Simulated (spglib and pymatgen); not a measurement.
Tm(AlC)$_{3}$ structure problem

An unreduced description of a crystal follows.

```cif
data_C6Al6Tm2
_chemical_formula_sum 'Al6 C6 Tm2'
_space_group_name_H-M_alt 'P 1'
_space_group_IT_number 1
_cell_length_a 17.11257
_cell_length_b 18.09503
_cell_length_c 17.44620
_cell_angle_alpha 150.790
_cell_angle_beta 11.223
_cell_angle_gamma 161.033
loop_
_space_group_symop_operation_xyz
  'x, y, z'
loop_
_atom_site_label
_atom_site_type_symbol
_atom_site_fract_x
_atom_site_fract_y
_atom_site_fract_z
_atom_site_occupancy
Al1 Al 0.70144 0.95193 0.88880 1
Al2 Al 0.15170 0.28526 0.88880 1
Al3 Al 0.31837 0.95193 0.88880 1
Al4 Al 0.53477 0.28526 0.88880 1
Al5 Al 0.91784 0.28526 0.88880 1
Al6 Al 0.08451 0.95193 0.88880 1
C1 C 0.37630 0.28526 0.88880 1
C2 C 0.20144 0.95193 0.88880 1
C3 C 0.69324 0.28526 0.88880 1
C4 C 0.03477 0.28526 0.88880 1
C5 C 0.85991 0.95193 0.88880 1
C6 C 0.54297 0.95193 0.88880 1
Tm1 Tm 0.11810 0.61859 0.88880 1
Tm2 Tm 0.61810 0.61859 0.88880 1
```

Problem. What is the symmetry of this crystal? Give space group, standard cell and sites.

Solution. Hexagonal, point group 6/mmm, Pearson symbol hP14; the primitive cell holds 14 atoms. Sites, in one of the equivalent choices of origin:

Space group P6₃/mmc (No. 194); a = 3.396 Å, b = 3.396 Å, c = 17.113 Å, α = 90.00°, β = 90.00°, γ = 120.00°

```
atom  site  symmetry       x       y       z
----  ----  --------  ------  ------  ------
Tm      2a      -3m.  0.0000  0.0000  0.0000
Al      4f       3m.  0.3333  0.6667  0.1331
Al      2d      -6m2  0.6667  0.3333  0.2500
C       4f       3m.  0.6667  0.3333  0.0915
C       2c      -6m2  0.3333  0.6667  0.2500
```

Coordinates from mp-979041 of the Materials Project (computed, not measured). By spglib and pymatgen, symprec 0.01 Å.
